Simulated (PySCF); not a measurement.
Gas-phase reaction: TiCl4 + 2 HOCl ⇌ TiCl2(OH)2 + 4 Cl

Method: PySCF energies plus ideal-gas RRHO corrections (1 bar). † marks an energy on the PBE0/def2-TZVP geometry and frequencies; other levels use their own. CCSD(T) freezes the core. 6-31G* has spherical d functions here. Open shells (unrestricted): Cl (multiplicity 2); the rest are closed-shell singlets. Spin-orbit splitting is ignored; it lowers the true energy and changes the entropy of Cl. B3LYP is the form with VWN-RPA correlation. TiCl2(OH)2: computed as isolated molecules; such fragments, hydroxides, amides, oligomers or adducts are transient or little studied in the gas. CCSD(T) isn't extrapolated to the basis-set limit. Warning, large T1 diagnostic: TiCl4, TiCl2(OH)2 (CCSD(T)/def2-SVP†).

B3LYP/6-31G* gives ΔH°(298 K) = 284 kJ.

What do PBE0/def2-QZVP†, LDA/def2-TZVP†, CCSD(T)/def2-SVP† give?

PBE0/def2-QZVP†: 383 kJ; LDA/def2-TZVP†: 576 kJ; CCSD(T)/def2-SVP†: 233 kJ. For scale, ΔH°(298 K) is 284 kJ at this level, 379 kJ at ωB97M-V/def2-TZVP†, and runs from -70 to 576 kJ over the 19 levels computed († marks an energy on the PBE0/def2-TZVP geometry).
